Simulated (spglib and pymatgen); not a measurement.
Space group P4₂/mnm (No. 136); a = 7.211 Å, b = 7.211 Å, c = 3.740 Å, α = 90.00°, β = 90.00°, γ = 90.00°

```csv
atom,site,symmetry,x,y,z
Tb,2b,m.mm,0.0000,0.0000,0.5000
Ni,8i,m..,0.0885,0.3472,0.0000
As,4g,m.2m,0.2817,0.2817,0.5000
```

**Question.** Do the factor-group analysis of the Γ-point phonons.

**Answer.** Point group 4/mmm, 14 atoms in the primitive cell, 42 modes. Γ = 3A1g + 3A2g + 3B1g + 3B2g + 3Eg + A1u + 3A2u + 3B1u + B2u + 8Eu. Acoustic: A2u + Eu. IR active: 2A2u + 7Eu. Raman active: 3A1g + 3B1g + 3B2g + 3Eg. Silent: 3A2g + A1u + 3B1u + B2u. (Labels as in phonopy's character tables, standard setting.)

Structure: Materials Project mp-1103784, relaxed with DFT. (spglib and pymatgen; tolerance 0.01 Å.)
